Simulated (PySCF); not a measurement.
CH4GeO2. Atoms are numbered in the order given.

```xyz
8

O      2.3817     0.2443    -0.3556
C      1.4422    -0.4653    -0.0993
Ge    -0.4145     0.3024     0.0591
O     -1.6163    -1.0161     0.2390
H      1.5772    -1.5721     0.0703
H     -0.5187     1.1175     1.3582
H     -0.7049     1.1644    -1.1904
H     -1.8677    -1.4222    -0.6005
```

The structure is a stationary point at B3LYP-D3(BJ)/def2-SVP. The structure was generated by enumeration, and PubChem lists no compound with its InChIKey, so it may never have been made. The values are those of a single conformer.

Computed with r2SCAN/def2-TZVP (PySCF).

ESP charges are fitted to the potential on shells at 1.4 to 2.0 van der Waals radii. Atomic charges (e):

```tsv
atom	ESP fit	Mulliken	meta-Löwdin	IAO	Löwdin
O1	-0.39	-0.25	-0.34	-0.35	0.12
C2	0.32	0.06	0.09	0.04	-0.43
Ge3	0.36	0.35	0.67	0.79	0.41
O4	-0.63	-0.58	-0.73	-0.77	-0.26
H5	0.02	0.07	0.07	0.10	0.10
H6	-0.01	0.02	-0.05	-0.08	-0.05
H7	-0.06	0.00	-0.06	-0.09	-0.05
H8	0.40	0.32	0.34	0.36	0.16
```
